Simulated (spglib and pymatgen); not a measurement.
# RuRh$_{4}$ structure problem

The cell below is in an arbitrary setting: basis, origin, orientation and order of atoms are not standard.

```
RuRh4
1.0
   -1.46194    -8.07415     8.03750
   -1.66869    -9.44891     5.69666
    1.36439   -19.11661    11.10653
Rh Ru
8 2
Direct
  0.06958   0.49489   0.86130
  0.56958   0.99489   0.36130
  0.06958   0.29276   0.65917
  0.56958   0.59364   0.96005
  0.06958   0.69401   0.06042
  0.56958   0.79276   0.15917
  0.06958   0.09364   0.46005
  0.56958   0.19401   0.56042
  0.06958   0.89383   0.26023
  0.56958   0.39383   0.76023
```

### Question
Find the space group, the conventional cell and the occupied Wyckoff positions.

### Answer
Trigonal, point group -3m, Pearson symbol hR5; the primitive cell holds 5 atoms. Sites, in one of the equivalent choices of origin:

Space group R-3m, hexagonal axes (No. 166); a = b = 2.723 Å, c = 33.143 Å, α = β = 90.00°, γ = 120.00°

```json
[
 {"atom": "Ru", "site": "3a", "symmetry": "-3m", "x": "0.0000", "y": "0.0000", "z": "0.0000"},
 {"atom": "Rh", "site": "6c", "symmetry": "3m", "x": "0.0000", "y": "0.0000", "z": "0.3989"},
 {"atom": "Rh", "site": "6c", "symmetry": "3m", "x": "0.0000", "y": "0.0000", "z": "0.1998"}
]
```

Coordinates from mp-1219522 of the Materials Project (computed, not measured). (spglib and pymatgen; tolerance 0.01 Å.)
